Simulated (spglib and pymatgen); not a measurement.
Space group C2/m (No. 12); a = 6.355 Å, b = 10.988 Å, c = 7.012 Å, α = 90.00°, β = 107.50°, γ = 90.00°

```tsv
atom	site	symmetry	x	y	z
Cr	4g	2	0.0000	0.3327	0.0000
P	4i	m	0.0567	0.0000	0.1683
Se	4i	m	0.2116	0.5000	0.2294
Se	8j	1	0.2583	0.1821	0.2288
```

Task: List all atoms of the conventional cell.

Result: 20 atoms, in fractional coordinates:

| atom | x | y | z |
|---|---|---|---|
| Cr | 0.0000 | 0.3327 | 0.0000 |
| Cr | 0.0000 | 0.6673 | 0.0000 |
| Cr | 0.5000 | 0.1673 | 0.0000 |
| Cr | 0.5000 | 0.8327 | 0.0000 |
| P | 0.0567 | 0.0000 | 0.1683 |
| P | 0.4433 | 0.5000 | 0.8317 |
| P | 0.5567 | 0.5000 | 0.1683 |
| P | 0.9433 | 0.0000 | 0.8317 |
| Se | 0.2116 | 0.5000 | 0.2294 |
| Se | 0.2884 | 0.0000 | 0.7706 |
| Se | 0.7116 | 0.0000 | 0.2294 |
| Se | 0.7884 | 0.5000 | 0.7706 |
| Se | 0.2417 | 0.3179 | 0.7712 |
| Se | 0.2417 | 0.6821 | 0.7712 |
| Se | 0.2583 | 0.1821 | 0.2288 |
| Se | 0.2583 | 0.8179 | 0.2288 |
| Se | 0.7417 | 0.1821 | 0.7712 |
| Se | 0.7417 | 0.8179 | 0.7712 |
| Se | 0.7583 | 0.3179 | 0.2288 |
| Se | 0.7583 | 0.6821 | 0.2288 |

Coordinates from mp-1101069 of the Materials Project (computed, not measured). By spglib and pymatgen, symprec 0.01 Å.
